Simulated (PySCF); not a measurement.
AlCl₂, SMILES [Cl][Al+][Cl], charge +1. Atoms are numbered in the order given.

```xyz
3

Al     0.0000     0.0000     0.0000
Cl     0.0000     0.0000    -2.0021
Cl     0.0000     0.0000     2.0021
```
Charge +1, spin multiplicity 1.

Geometry optimised at TPSSh-D3(BJ)/def2-TZVP. The spin state was assumed, not searched. The isomer is the one that the SMILES or the coordinates give; other isomers of the formula were not compared.

Vertical ionisation energy (IE) and electron affinity (EA) in eV. Rows of orbital energies are one-electron estimates. Where ΔSCF, EOM or ADC give a negative EA the extra electron is unbound and the value depends on the basis.

```
level                                             IE    EA
---------------------------------------------  -----  ----
−ε(HOMO), −ε(LUMO), r2SCAN/def2-TZVPD (PySCF)  14.82  9.17
ADC(2)/aug-cc-pVDZ (PySCF)                     18.12  6.65
```

Task: Beyond the first one, list the lowest photoelectron lines from ADC(2)/aug-cc-pVDZ run with PySCF 2.14.0 with their pole strengths (two spins summed). (An estimate is asked for; the answer gives what the named calculation found.)

Result: 18.53 eV (1.81), 18.53 eV (1.81), 19.89 eV (1.81), 21.40 eV (1.81).
